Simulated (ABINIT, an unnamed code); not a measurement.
An unnamed-code input for a self-consistent single point of SrSi2Ag2 (P1, 5 atoms in the cell) (DFT, PBEsol, plane waves, PAW files made with PBE):

Input for the unnamed code:
```yaml
# Sr(SiAg)2
crystal:
  lattice:
    - [-2.191755, 2.191755, 5.256255]
    - [2.191755, -2.191755, 5.256255]
    - [2.191755, 2.191755, -5.256255]
  atoms:
    - { symbol: Sr, position_ang: [0.015334, -0.019695, -0.028415] }
    - { symbol: Si, position_ang: [0.021188, 0.045937, 6.450629] }
    - { symbol: Si, position_ang: [0.011458, 0.036445, 4.104200] }
    - { symbol: Ag, position_ang: [-0.016684, 2.144637, 2.584448] }
    - { symbol: Ag, position_ang: [2.160463, -0.015572, 2.657904] }
kpoints:
  mp_grid:
    grid: [4, 4, 6]
hamiltonian:
  xc: pbesol
  pseudopotentials:
    paw: { folder: ./paw }
    kind: paw
scf:
  occupations:
    method: fermi_dirac
    width: 0.05
output:
  forces: true
  eigenvalues: true
  stress: true
```

Problem. Write the same calculation as an input for ABINIT.

Solution. One input that does it (others would too):

```
# Sr(SiAg)2, PseudoDojo nc-sr-04 PBEsol standard
pp_dirpath "./"
pseudos "Sr.upf, Si.upf, Ag.upf"
acell 11.5313244450 11.5313244450 11.5313244450
rprim
        -0.3591796157    0.3591796157    0.8613826138
         0.3591796157   -0.3591796157    0.8613826138
         0.3591796157    0.3591796157   -0.8613826138
natom 5
ntypat 3
znucl 38 14 47
typat 1 2 2 3 3
xcart
         0.0289761495    8.2464149999   -0.0536971622
         0.0400389419    0.0868083358   12.1899213241
         0.0216534176    0.0688701278    7.7558130945
        -0.0315275086    4.0527759072    4.8838989429
         4.0826839655   -0.0294276075    5.0227109743
ecut 82 Ry
occopt 3
tsmear 0.05 eV
nband 36
kptopt 1
ngkpt 4 4 6
nshiftk 1
shiftk 0 0 0
nstep 80
tolvrs 1.0e-11
prtwf 0
prtden 0
enunit 2
```

Basis settings and potentials, where a program has them, do not carry over. This input uses DFT, PBEsol, plane waves, norm-conserving pseudopotentials (PseudoDojo nc-sr-04 PBEsol standard).

The starting cell comes from a database of computed structures (which also holds hypothetical and non-ambient phases and stackings), without a prior relaxation at this level. Its atoms were displaced at random from the sites of space group no. 139.
